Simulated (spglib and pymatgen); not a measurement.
## RbAg$_{3}$S$_{2}$: a form to analyse

Space group C2/m (No. 12); a = 16.2222 Å, b = 4.3441 Å, c = 8.9751 Å, α = 90.00°, β = 114.74°, γ = 90.00°

```json
[
 {"atom": "Rb", "site": "4i", "symmetry": "m", "x": "0.1345", "y": "0.0000", "z": "0.0445"},
 {"atom": "Ag", "site": "4i", "symmetry": "m", "x": "0.4016", "y": "0.0000", "z": "0.3464"},
 {"atom": "Ag", "site": "4i", "symmetry": "m", "x": "0.3126", "y": "0.0000", "z": "0.5832"},
 {"atom": "Ag", "site": "4i", "symmetry": "m", "x": "0.0573", "y": "0.0000", "z": "0.3998"},
 {"atom": "S", "site": "4i", "symmetry": "m", "x": "0.1968", "y": "0.0000", "z": "0.6970"},
 {"atom": "S", "site": "4i", "symmetry": "m", "x": "0.0174", "y": "0.5000", "z": "0.2253"}
]
```

Problem. List the strongest reflections for Fe Kα radiation (λ = 1.93735 Å).

Solution. Simulated powder pattern, Fe Kα, λ = 1.93735 Å (kinematic, ideal powder, no thermal factors, no anomalous dispersion; the 30 strongest lines at most, above 1 %, up to 2θ = 90°):

| 2θ (°) | I/Imax (%) | hkl |
|---|---|---|
| 13.65 | 100 | (001) |
| 28.75 | 4.1 | (-1 1 1) |
| 30.50 | 7.3 | (400) |
| 36.38 | 17 | (-1 1 2) |
| 37.84 | 13 | (-2 0 3) |
| 37.98 | 17 | (-3 1 2) |
| 40.14 | 11 | (-4 0 3) |
| 40.95 | 78 | (311) |
| 41.77 | 10 | (003) |
| 42.35 | 6.9 | (-6 0 1) |
| 42.88 | 7.4 | (-6 0 2) |
| 45.39 | 38 | (-5 1 2) |
| 46.66 | 12 | (-3 1 3) |
| 50.86 | 18 | (312) |
| 51.21 | 12 | (-5 1 3) |
| 52.97 | 27 | (020) |
| 54.97 | 6.2 | (021) |
| 56.83 | 7.6 | (-7 1 2) |
| 58.46 | 14 | (-8 0 1) |
| 60.39 | 6.1 | (-5 1 4) |
| 63.21 | 5.9 | (313) |
| 65.24 | 4.8 | (602) |
| 66.93 | 5.2 | (-2 2 3) |
| 67.04 | 4.8 | (-2 0 5) |
| 68.49 | 4.7 | (-4 2 3) |
| 69.08 | 6.2 | (711) |
| 69.63 | 4.7 | (023) |
| 72.22 | 6.0 | (-5 1 5) |
| 82.80 | 11 | (-8 2 1) |
| 88.80 | 4.4 | (622) |

The structure is the DFT-relaxed one (GGA, GGA+U or r2SCAN) of Materials Project entry mp-1205335. By spglib and pymatgen, symprec 0.01 Å.
